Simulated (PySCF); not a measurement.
Series Al-XY, Y = fluoro, computed as singlets and as triplets. Isolated molecules, 0 K electronic values unless said otherwise. One relaxed conformer stands for each flexible species; it need not be the lowest. Strings in code marks are SMILES.

These are PBE0-D3(BJ)/def2-TZVPD in PySCF values and carry that method's errors. 

```csv
species,HOMO (eV)
"X = fluoro, multiplicity 1 (`[F][Al-][F]` (lower singlet))",-0.26
"X = chloro, multiplicity 1 (`[F][Al-][Cl]` (lower singlet))",-0.67
"X = hydroxy, multiplicity 1 (`[OH][Al-][F]` (lower singlet; H–O–Al–F torsion 0°))",?
"X = silyl, multiplicity 1 (`[F][Al-][SiH3]` (lower singlet))",?
"X = cyano, multiplicity 1 (`[C](#N)[Al-][F]` (lower singlet))",-0.79
"X = mercapto, multiplicity 1 (`[F][Al-][SH]` (lower singlet; F–Al–S–H torsion 0°))",-0.48
"X = formyl, multiplicity 1 (`O=[CH][Al-][F]` (lower singlet; O–C–Al–F torsion 115°))",-0.07
"X = isocyano, multiplicity 1 (`[C-]#[N+][Al-][F]` (lower singlet))",-0.84
```

**Question.** Some entries are withheld; supply them.

**Answer.** 
- X = hydroxy, multiplicity 1 (`[OH][Al-][F]` (lower singlet; H–O–Al–F torsion 0°)), HOMO (eV): -0.11
- X = silyl, multiplicity 1 (`[F][Al-][SiH3]` (lower singlet)), HOMO (eV): -0.27
